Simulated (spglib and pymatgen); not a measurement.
Y₂NiRu₃: a form to analyse

Space group R-3m, hexagonal axes (No. 166); a = 5.2174 Å, b = 5.2174 Å, c = 13.0089 Å, α = 90.00°, β = 90.00°, γ = 120.00°

```tsv
atom	site	symmetry	x	y	z
Y	6c	3m	0.0000	0.0000	0.1230
Ni	3b	-3m	0.0000	0.0000	0.5000
Ru	9e	.2/m	0.0000	0.5000	0.0000
```

List the strongest reflections for Cu Kα radiation (λ = 1.54184 Å).

Simulated powder pattern, Cu Kα, λ = 1.54184 Å (kinematic, ideal powder, no thermal factors, no anomalous dispersion; the 30 strongest lines at most, above 1 %, up to 2θ = 90°):

```tsv
2θ (°)	d (Å)	I/Imax (%)	hkl
20.48	4.336	18	(0003)
20.81	4.268	5.6	(1 0 -1 1)
23.98	3.711	2.7	(0 1 -1 2)
33.96	2.640	46	(1 0 -1 4)
34.38	2.609	19	(1 1 -2 0)
39.99	2.255	56	(0 1 -1 5)
40.35	2.235	100	(1 1 -2 3)
40.53	2.226	81	(0 2 -2 1)
41.66	2.168	23	(0006)
42.35	2.134	73	(2 0 -2 2)
49.10	1.855	12	(0 2 -2 4)
53.73	1.706	2.9	(2 0 -2 5)
60.51	1.530	3.5	(0 1 -1 8)
61.31	1.512	16	(2 1 -3 4)
61.58	1.506	3.4	(3 0 -3 0)
64.46	1.445	7.0	(0009)
64.98	1.435	18	(0 2 -2 7)
65.36	1.428	25	(1 2 -3 5)
65.62	1.423	22	(3 0 -3 3)+(0 3 -3 3)
71.48	1.320	32	(2 0 -2 8)
72.46	1.304	30	(2 2 -4 0)
76.22	1.249	2.5	(2 2 -4 3)
81.78	1.178	2.9	(1 2 -3 8)
82.49	1.169	7.2	(1 3 -4 4)
84.73	1.144	5.0	(0 1 -1 11)
86.13	1.129	12	(3 1 -4 5)
86.29	1.127	9.8	(0 2 -2 10)
86.48	1.125	9.2	(4 0 -4 1)
87.22	1.118	16	(2 2 -4 6)
87.69	1.113	8.6	(0 4 -4 2)
```

Structure: Materials Project mp-1216057, relaxed with DFT. By spglib and pymatgen, symprec 0.01 Å.
